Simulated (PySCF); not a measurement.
Gas-phase reaction: NF3 + O ⇌ NO + 3 F

Method: PySCF energies (xtb for GFN2) plus ideal-gas RRHO corrections (1 bar). Table values come from the NASA 1993 polynomials. After a fit of one offset per element over all species, the range-separated, M06-2X, PBE0/def2-QZVP and CCSD(T)/def2-TZVPP enthalpies, where run, lie to one side of the table for NF3 (-20 kJ/mol): a fault of the table's entry, another state or a shared error of the levels is possible; this was not checked at source. † marks an energy on the PBE0/def2-TZVP geometry and frequencies; other levels use their own. MP2 freezes the core. 6-31G* has spherical d functions here. Open shells (unrestricted): O (multiplicity 3, electronic degeneracy 9), NO (multiplicity 2, electronic degeneracy 4), F (multiplicity 2, electronic degeneracy 6); the rest are closed-shell singlets. GFN2 has no spin-polarisation term. Spin-orbit splitting is ignored; it lowers the true energy and changes the entropy of O, NO, F. B3LYP is the form with VWN-RPA correlation. MP2 isn't extrapolated to the basis-set limit; its ΔH°(298 K) is 171.1 kJ in def2-SVP and 225.4 kJ in def2-TZVPP. The harmonic model lacks anharmonicity and excited electronic states, which grow with temperature; levels with a mode under 35 cm⁻¹ are left out.

ΔH° and ΔS° at 298 K: table 212 kJ, 265 J/K; B3LYP/6-31G* 249 kJ, 270 J/K; GFN2-xTB 85 kJ, 268 J/K; MP2/def2-SVP† 171 kJ, 271 J/K; PBE0/def2-QZVP† 228 kJ, 271 J/K.

Problem. With the heat capacities included, give log10 K at 600, 1000, 1200, 1600, 1800 K for each.

Solution. 
```
T (K)  table  B3LYP/6-31G*  GFN2-xTB  MP2/def2-SVP†  PBE0/def2-QZVP†
-----  -----  ------------  --------  -------------  ---------------
600     -4.4          -7.4       6.7           -0.6             -5.6
1000     3.1           1.3       9.7            5.4              2.4
1200     4.9           3.5      10.4            6.9              4.4
1600     7.2           6.2      11.3            8.8              6.9
1800     8.0           7.1      11.6            9.4              7.8
```
Ten kJ in ΔG° is worth 0.87 decades in K at 600 K and 0.29 at 1800 K. Holding ΔH° and ΔS° at their 298 K values would give 7.7 (table), 6.9 (B3LYP/6-31G*), 11.5 (GFN2-xTB) at 1800 K.
